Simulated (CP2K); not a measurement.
Aminoketene has these distinct C atoms: C2 (bonded to C, N and H) and C3 (bonded to C and O).

```xyz
7

N    -1.1584   -0.1403    0.0696
C     0.0816    0.5477   -0.2150
C     1.2585   -0.0354   -0.0206
O     2.2870   -0.5876    0.1562
H    -1.2507   -1.0156   -0.4458
H    -1.2810   -0.3336    1.0639
H     0.0630    1.5648   -0.6083
```

Their partial C K spectra (CP2K XAS_TDP, all-electron GAPW, PBEh(45%), aug-cc-pVDZ, TDA, GW2X-corrected core level, no relativity) are given in random order, each times the number of alike atoms.

Gaussian full width 0.5 eV, oscillator strength per eV, alike atoms added, rows of zeros left out:

```csv
E (eV),curve 1,curve 2
288.00,0.000,0.001
288.25,0.003,0.003
288.50,0.041,0.002
288.75,0.126,0.000
289.00,0.098,0.003
289.25,0.019,0.029
289.50,0.001,0.073
289.75,0.000,0.047
290.00,0.000,0.008
290.25,0.000,0.001
290.50,0.000,0.003
290.75,0.000,0.007
291.00,0.000,0.010
291.25,0.000,0.013
291.50,0.004,0.007
291.75,0.045,0.003
292.00,0.123,0.012
292.25,0.084,0.015
292.50,0.015,0.005
292.75,0.001,0.002
293.00,0.000,0.009
293.25,0.000,0.017
293.50,0.000,0.015
293.75,0.000,0.018
294.00,0.001,0.020
294.25,0.001,0.034
294.50,0.000,0.049
294.75,0.000,0.032
295.00,0.002,0.020
295.25,0.003,0.027
295.50,0.002,0.018
295.75,0.002,0.021
296.00,0.002,0.018
296.25,0.000,0.006
296.50,0.001,0.011
296.75,0.004,0.018
297.00,0.005,0.021
297.25,0.004,0.030
297.50,0.003,0.026
297.75,0.002,0.032
298.00,0.001,0.023
298.25,0.002,0.009
298.50,0.001,0.005
298.75,0.001,0.001
299.00,0.001,0.001
299.25,0.002,0.009
299.50,0.002,0.018
299.75,0.001,0.029
300.00,0.001,0.040
300.25,0.001,0.019
300.50,0.004,0.002
300.75,0.010,0.000
```

**Question.** Which curve belongs to which atom?

Curve 1: C3 (bonded to C and O), leading line at 288.83 eV (f = 0.072 an atom), ionisation energy 296.50 eV, term value 7.67 eV. Curve 2: C2 (bonded to C, N and H), leading line at 289.55 eV (f = 0.040 an atom), ionisation energy 292.88 eV, term value 3.33 eV. The leading line of an atom is its first one with 35 % of the strongest within 2.5 eV of its lowest line over the strength cut. A line lies at the core ionisation energy, which rises as an atom loses charge to its neighbours or to a π system, less the term value, which is large for a low π* or σ* orbital with weight on that atom.

Cost of the run (CP2K, core-level spectrum, PBEh(45%), all-electron, C2H3NO, 7 atoms, basis aug-cc-pVDZ): 18 s of wall time on 2 threads of Arm Neoverse V1, shared host.

[Banner, clock and machine lines of the logs are left out without a mark of their own.]

[Logs are printed without paths, hosts, clocks, repeated set-up lines and the standing remarks that a program may print on its own settings, such as how far it seeks lower states.]

[Hosts, paths, dates, database ids (printed as entryN), source tags and the programs' standing remarks are cut or masked in the printed files.]
